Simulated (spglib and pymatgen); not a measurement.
Space group P3m1 (No. 156); a = 4.8638 Å, b = 4.8638 Å, c = 7.8087 Å, α = 90.00°, β = 90.00°, γ = 120.00°

```tsv
atom	site	symmetry	x	y	z
Ta	1b	3m.	0.3333	0.6667	0.5603
Ta	1b	3m.	0.3333	0.6667	0.9388
Ta	1a	3m.	0.0000	0.0000	0.0691
Mn	1c	3m.	0.6667	0.3333	0.4999
Mn	1c	3m.	0.6667	0.3333	0.9954
Mn	3d	.m.	0.0032	0.5016	0.2512
Mn	3d	.m.	0.3253	0.1626	0.7483
Al	1a	3m.	0.0000	0.0000	0.4381
```

All Mn atoms are moved by 0.15 Å along [100], the rest is kept.

### Question
Give the symmetry of the changed crystal and its independent sites.

### Answer
Triclinic, point group 1 (order 1, from 6), Pearson symbol aP12. Geometry alone; nothing is said of energy. Sites in one of the equivalent settings:

Space group P1 (No. 1); a = b = 4.864 Å, c = 7.809 Å, α = β = 90.00°, γ = 120.00°

```csv
atom,site,symmetry,x,y,z
Ta,1a,1,0.3333,0.6667,0.5603
Ta,1a,1,0.3333,0.6667,0.9388
Ta,1a,1,0.0000,0.0000,0.0691
Mn,1a,1,0.6975,0.3333,0.4999
Mn,1a,1,0.6975,0.3333,0.9954
Mn,1a,1,0.5292,0.5016,0.2512
Mn,1a,1,0.5292,0.9968,0.2512
Mn,1a,1,0.0340,0.5016,0.2512
Mn,1a,1,0.8682,0.1626,0.7483
Mn,1a,1,0.8682,0.6747,0.7483
Mn,1a,1,0.3561,0.1626,0.7483
Al,1a,1,0.0000,0.0000,0.4381
```

Structure: Materials Project mp-1218087, relaxed with DFT. Worked out with spglib and pymatgen to 0.01 Å.
